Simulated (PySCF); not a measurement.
Gas-phase reaction: Si2O2 + H2 + 6 OH → 2 Si(OH)4

Energies from PySCF (xtb for GFN2), thermal terms from the rigid-rotor harmonic-oscillator model, ideal gas at 1 bar. † marks an energy on the PBE0/def2-TZVP geometry and frequencies; other levels use their own. MP2 and CCSD(T) freeze the core. Open shells (unrestricted): OH (multiplicity 2); the rest are closed-shell singlets. GFN2 has no spin-polarisation term. Spin-orbit splitting is ignored; it lowers the true energy and changes the entropy of OH. B3LYP is the form with VWN-RPA correlation. Si2O2: computed as isolated molecules; such fragments, hydroxides, amides, oligomers or adducts are transient or little studied in the gas. MP2 isn't extrapolated to the basis-set limit. CCSD(T) isn't extrapolated to the basis-set limit.

```json
[
 {"level": "B3LYP/def2-TZVP†", "ΔH°(298 K), kJ": "___"},
 {"level": "BLYP/def2-TZVP†", "ΔH°(298 K), kJ": "-2313"},
 {"level": "CCSD(T)/def2-TZVPP†", "ΔH°(298 K), kJ": "-2427"},
 {"level": "GFN2-xTB", "ΔH°(298 K), kJ": "-3168"},
 {"level": "HF/def2-TZVP†", "ΔH°(298 K), kJ": "___"},
 {"level": "M06-2X/def2-TZVP†", "ΔH°(298 K), kJ": "-2513"},
 {"level": "MP2/def2-TZVPP†", "ΔH°(298 K), kJ": "___"},
 {"level": "PBE0/def2-TZVP", "ΔH°(298 K), kJ": "-2412"},
 {"level": "r2SCAN/def2-TZVP†", "ΔH°(298 K), kJ": "-2444"},
 {"level": "LDA/def2-TZVP†", "ΔH°(298 K), kJ": "___"},
 {"level": "ωB97M-V/def2-TZVP†", "ΔH°(298 K), kJ": "-2446"}
]
```

Complete the blanks.


- B3LYP/def2-TZVP†, ΔH°(298 K), kJ: -2354
- HF/def2-TZVP†, ΔH°(298 K), kJ: -1878
- MP2/def2-TZVPP†, ΔH°(298 K), kJ: -2606
- LDA/def2-TZVP†, ΔH°(298 K), kJ: -2891
